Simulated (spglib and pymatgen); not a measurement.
## Cs2CaF4 in I4/mmm

Space group I4/mmm (No. 139); a = 4.499 Å, b = 4.499 Å, c = 14.833 Å, α = 90.00°, β = 90.00°, γ = 90.00°

```
atom  site  symmetry       x       y       z
----  ----  --------  ------  ------  ------
Cs      4e       4mm  0.0000  0.0000  0.3507
Ca      2a     4/mmm  0.0000  0.0000  0.0000
F       4c      mmm.  0.0000  0.5000  0.0000
F       4e       4mm  0.0000  0.0000  0.1521
```

Task: Expand the sites to the full conventional cell.

Result: 14 atoms, in fractional coordinates:

| atom | x | y | z |
|---|---|---|---|
| Cs | 0.0000 | 0.0000 | 0.3507 |
| Cs | 0.0000 | 0.0000 | 0.6493 |
| Cs | 0.5000 | 0.5000 | 0.1493 |
| Cs | 0.5000 | 0.5000 | 0.8507 |
| Ca | 0.0000 | 0.0000 | 0.0000 |
| Ca | 0.5000 | 0.5000 | 0.5000 |
| F | 0.0000 | 0.5000 | 0.0000 |
| F | 0.0000 | 0.5000 | 0.5000 |
| F | 0.5000 | 0.0000 | 0.0000 |
| F | 0.5000 | 0.0000 | 0.5000 |
| F | 0.0000 | 0.0000 | 0.1521 |
| F | 0.0000 | 0.0000 | 0.8479 |
| F | 0.5000 | 0.5000 | 0.3479 |
| F | 0.5000 | 0.5000 | 0.6521 |

Structure: Materials Project mp-15157, relaxed with DFT. By spglib and pymatgen, symprec 0.01 Å.
